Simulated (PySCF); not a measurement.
Gas-phase reaction: 4 SiHF + 3 NH₂ → 2 H₂SiNH + N + 2 SiH₂F₂

Computed with PySCF and rigid-rotor harmonic-oscillator thermochemistry at 1 bar. † marks an energy on the PBE0/def2-TZVP geometry and frequencies; other levels use their own. MP2 and CCSD(T) freeze the core. 6-31G* has spherical d functions here. Open shells (unrestricted): NH₂ (multiplicity 2), N (multiplicity 4); the rest are closed-shell singlets. B3LYP is the form with VWN-RPA correlation. SiHF, H₂SiNH: computed as isolated molecules; such fragments, hydroxides, amides, oligomers or adducts are transient or little studied in the gas. MP2 isn't extrapolated to the basis-set limit; its ΔH°(298 K) is -754.9 kJ in def2-SVP and -782.3 kJ in def2-TZVPP. CCSD(T) isn't extrapolated to the basis-set limit; its ΔH°(298 K) is -659.2 kJ in def2-SVP and -685.8 kJ in def2-TZVPP. The harmonic model lacks anharmonicity and excited electronic states, which grow with temperature; levels with a mode under 35 cm⁻¹ are left out.

```json
[
 {"level": "B3LYP/6-31G*", "ΔE electronic, kJ": "-642", "ΔH°(298 K), kJ": "-621", "ΔS°(298 K), J/K": "-372", "ΔG°(2000 K), kJ": "81"},
 {"level": "CCSD(T)/def2-TZVPP†", "ΔE electronic, kJ": "-704", "ΔH°(298 K), kJ": "-686", "ΔS°(298 K), J/K": "-371", "ΔG°(2000 K), kJ": "11"},
 {"level": "HF/6-31G*", "ΔE electronic, kJ": "-658", "ΔH°(298 K), kJ": "-637", "ΔS°(298 K), J/K": "-374", "ΔG°(2000 K), kJ": "75"},
 {"level": "MP2/def2-SVP†", "ΔE electronic, kJ": "-773", "ΔH°(298 K), kJ": "-755", "ΔS°(298 K), J/K": "-371", "ΔG°(2000 K), kJ": "-58"},
 {"level": "PBE0/def2-QZVP†", "ΔE electronic, kJ": "-665", "ΔH°(298 K), kJ": "-647", "ΔS°(298 K), J/K": "-371", "ΔG°(2000 K), kJ": "51"},
 {"level": "PBE0/def2-SVP†", "ΔE electronic, kJ": "-661", "ΔH°(298 K), kJ": "-642", "ΔS°(298 K), J/K": "-371", "ΔG°(2000 K), kJ": "55"},
 {"level": "ωB97M-V/def2-TZVP†", "ΔE electronic, kJ": "-661", "ΔH°(298 K), kJ": "-643", "ΔS°(298 K), J/K": "-371", "ΔG°(2000 K), kJ": "54"}
]
```
ΔH° is lowest at MP2/def2-SVP† and highest at B3LYP/6-31G*. No reference value is set beside these.
